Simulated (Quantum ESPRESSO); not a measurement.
Field gradients of BaSrMgH6 from PBE PAW (JTH datasets; density from pw.x of a modified build of Quantum ESPRESSO, gradients reconstructed from it by a script). The input of pw.x:

```
&CONTROL
  calculation = 'scf'
  prefix = 'x'
  pseudo_dir = './pseudo'
  outdir = './out'
  tprnfor = .true.
/
&SYSTEM
  ibrav = 0
  nat = 9
  ntyp = 4
  ecutwfc = 60
  ecutrho = 240
  occupations = 'fixed'
  nbnd = 22
/
&ELECTRONS
  conv_thr = 1e-11
/
ATOMIC_SPECIES
Sr 87.620 Sr.GGA_PBE-JTH.UPF
Ba 137.327 Ba.GGA_PBE-JTH.UPF
Mg 24.305 Mg.GGA_PBE-JTH.UPF
H 1.008 H.GGA_PBE-JTH.UPF
CELL_PARAMETERS angstrom
    5.621267270811     0.000000000000     0.000000000000
   -2.810633635405     4.868160257984     0.000000000000
    0.000000000000     0.000000000000     4.391676845000
ATOMIC_POSITIONS crystal
Sr     0.666666666700     0.333333333300     0.254069952300
Ba     0.333333333367     0.666666666633     0.731426355200
Mg     0.000000000033    -0.000000000033     0.003094634800
H      0.823925449500     0.647850898900     0.771732679000
H      0.172761310900     0.345522621700     0.232070340200
H      0.352149101100     0.176074550500     0.771732679000
H      0.654477378300     0.827238689100     0.232070340200
H      0.823925449500     0.176074550500     0.771732679000
H      0.172761310900     0.827238689100     0.232070340200
K_POINTS automatic
5 5 5 0 0 0
```
The cell was made here from a computed Materials Project entry: one of 2 Ba replaced by Sr, cell and atoms relaxed (PBE without dispersion, pw.x of Quantum ESPRESSO, symmetry kept). The parent is Ba2MgH6 in P-3m1; whether this form has been observed was not checked. The swapped cell is a model, not a known phase. Stability against distortions was not tested.

Vzz is the sum of three terms, each taken along its main axis: the smooth valence density, the ions (nucleus and frozen core) with the augmentation charges of all other spheres, and the all-electron minus smooth density in the atom's own sphere. The split hangs on the datasets.  Cores are frozen. Against all-electron runs on small test molecules, this scheme's |Vzz| missed by −3 to +1 % on H. Sr, Ba, Mg had no test against all-electron runs. Spin–orbit coupling is left out, a limit on Ba.

| site | smooth valence density | ions and other spheres | own sphere | Vzz (a.u.) |
|---|---|---|---|---|
| Sr (atom 1) | -0.014 | 0.010 | ? | ? |
| Ba (atom 2) | -0.025 | 0.018 | ? | ? |
| Mg (atom 3) | 0.121 | -0.116 | ? | ? |
| H1 (atoms 4, 6, 8) | -0.001 | 0.024 | ? | ? |
| H2 (atoms 5, 7, 9) | -0.053 | 0.085 | ? | ? |

### Question
Fill in the missing entries.

### Answer

- Sr (atom 1), own sphere: -0.235
- Sr (atom 1), Vzz (a.u.): -0.239
- Ba (atom 2), own sphere: -0.582
- Ba (atom 2), Vzz (a.u.): -0.588
- Mg (atom 3), own sphere: 0.091
- Mg (atom 3), Vzz (a.u.): 0.096
- H1 (atoms 4, 6, 8), own sphere: 0.000
- H1 (atoms 4, 6, 8), Vzz (a.u.): 0.023
- H2 (atoms 5, 7, 9), own sphere: 0.000
- H2 (atoms 5, 7, 9), Vzz (a.u.): 0.031
